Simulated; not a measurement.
Checking a run of the program on a (100) slab of GaP (cut from a parent of space group no. 216; 4 atoms in the cell). The aim is a self-consistent single point with DFT, PBE, plane waves, default PAW files.

This input was run:

Input for the program:
```yaml
crystal:
  lattice:
    - [3.81247300, 0.00000000, 0.00000000]
    - [-3.81247300, 3.81247300, 0.00000000]
    - [0.00000000, 0.00000000, 18.08870000]
  atoms:
    - { symbol: Ga, position: [0.00000000, 0.00000000, 0.61301800] }
    - { symbol: Ga, position: [0.00000000, 0.50000000, 0.46232700] }
    - { symbol: P, position: [0.50000000, 0.00000000, 0.38698200] }
    - { symbol: P, position: [0.50000000, 0.50000000, 0.53767300] }
kpoints:
  mp_grid:
    grid: [10, 10, 1]
hamiltonian:
  xc: pbe
  pseudopotentials:
    kind: paw
efield:
  axis: 3
  dipole_correction: true
scf:
  occupations:
    method: methfessel_paxton
    width: 0.136 eV
  convergence:
    dr2_threshold: 1.0e-01 eV
output:
  forces: true
  eigenvalues: true
```

Output, abridged:

```
WARN basis.ecutwfc = 420 eV, the default
WARN scf.convergence.dr2_threshold = 1e-1 eV is looser than this run's default, which is 1e-7 eV or tighter …
WARN dft: RAYON_NUM_THREADS=1 ignored (pool sized by the plan → 1); use --threads N
Pseudopotentials: kind: paw
Pseudopotential: Ga, paw, valence charge 13
Pseudopotential: P, paw, valence charge 5
Crystal: 4 atoms, lattice volume = 262.918 Å³
Basis set: ecut = 420 eV, 5141 PW (Γ), exchange–correlation on 54×80×250 points (8 copies of the dense FFT grid, shifted against one another)
Bands: 22, of which v1, the nominal top of the filled ones, is band 18 counted from 1 (17 counted from 0)
Symmetry: 4 space group operations
Space group: Pmm2 (ITA 25), of the structure as read, at distance tolerance 6.4e-5 Å
k-points: 36 of 100
Initial density: superposition of atomic densities (neutral atoms: chi_scale 0, normalization atom), corrected by the library's trained network
Initial wavefunctions: pseudopotential atomic-orbital guess
Eigensolver: davidson
Functional: x = pbe(κ = 0.804, μ = 0.2195149727645171), c = pbe(β = 0.06672455060314922)
SCF iter   1: F=—  HF=-9075.835158 eV  |F-HF|=—  |Δ(HF+E_count)|=         —  Δρ=4.40e-3  dr2=3.89e-1  ethr=2.78e-3  p=0.155 e·Å  D=1.06e-1 V/Å  ΔV_dip=-1.92 eV  dr2_dipole=1.56e-1  V_vac-E_F(+/−)=4.37/6.29 eV  ⟨swp⟩=7.1  Hψ=4274  notcnv=0
all-band conjugate gradients solve this SCF's bands
efield: sawtooth ramp at fractional position 0.9500 (placed from the atoms, in the widest stretch of the axis that holds none …
   [... lines left out ...]
WARN: F and its Harris–Foulkes estimate disagree by 1.81e-2 eV at the final density (on a DFT+U run the figure also counts the on-site term, by absolute value) …
solved again in the potential of the output density, not every published eigenvalue holds within its bar: 772 eigenvalues moved, the lowest at band 0 …
SCF 1 converged in 2 iterations: F = -9075.791609 eV  dr2 = 1.80e-2
the forces of this run sum to 5.796e-2 eV/Å along one axis, over √4 times 1.000e-2 eV/Å (the walk's relax.f_tol, or that key's default on a run that moves no …
Stability not checked (fill_not_monotonic)
Free energy (F): -9075.791609 eV
Internal energy: -9075.790931 eV  (E = F + TS)
E sigma→0 (E₀):  -9075.791439 eV
Entropy (-TS):   -0.000678 eV (-0.170 meV/atom)
Fermi energy:    -1.364767 eV
   [... lines left out ...]
Levels:          The Fermi level and band energies are counted from a zero that moves with the ramp; work functions are not
--- Forces (eV/Å), atoms counted from 1 ---
  atom   1  Ga     0.00000000     0.00000000     0.14846567
  atom   2  Ga    -0.00000000     0.00000000    -0.91387270
  atom   3  P      0.00000000     0.00000000     0.12343760
  atom   4  P      0.00000000     0.00000000     0.58401253
```

Q: Is anything amiss in this input, and did it matter?

A: The run is not sound. The fault is a convergence threshold that is too loose. A loop that stops early leaves an energy error of second order in the density error, but errors of first order in forces and stress. To fix it, tighten the threshold. The run converged in 2 iterations without an error; against the sound input the free energy rises by 3.3 meV/atom and the largest force hardly changes (0.908 to 0.914 eV/Å).

The sound input it was made from differs as follows (other fixes are possible):
```diff
-  convergence:
-    dr2_threshold: 1.0e-01 eV
```

With that input, the run converged in 10 iterations: free energy E − TS (on the zero of these files) -9075.8048 eV; Fermi level (on the code's own zero) -1.39 eV; largest force (vector length) 0.908 eV/Å (DFT, PBE, plane waves, default PAW files).

On the sound input: the starting cell comes from a database of computed structures (which also holds hypothetical and non-ambient phases and stackings), without a prior relaxation at this level. The slab is cut from that crystal, and its faces are unrelaxed. Its lattice was rescaled in the plane by a random factor within 2.5 % of one. Spin polarisation is off, though cut faces can carry moments; the slab shows no gap.
